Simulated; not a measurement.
CH2AlCl, SMILES `[AlH2][C]Cl` (lower triplet) (charge 0, multiplicity 3). This triplet lies 0.62 eV below the relaxed singlet at the level frozen-core CCSD(T)/cc-pVTZ // PBE0-D3(BJ)/def2-TZVP.

Z-matrix (Å, degrees):
```
Al
H 1 1.5780
H 1 1.5832 2 123.68
C 1 1.8991 2 116.56 3 -180.00
Cl 4 1.6405 1 150.48 2 179.93
```
Charge 0, spin multiplicity 3.

Frozen-core energies in cc-pVDZ from the program at a geometry from PBE0-D3(BJ)/def2-TZVP; the HF reference has <S^2> = 2.03 and the T1 diagnostic is 0.022.

```csv
level,energy (Ha),difference from CCSDT(Q) (mHa)
HF,-740.36265,337.10
MP2,-740.64704,52.71
CCSD,-740.68936,10.39
CCSD(T),-740.69785,1.90
CCSDT,-740.69911,0.64
CCSDT(Q),-740.69975,0.00
```
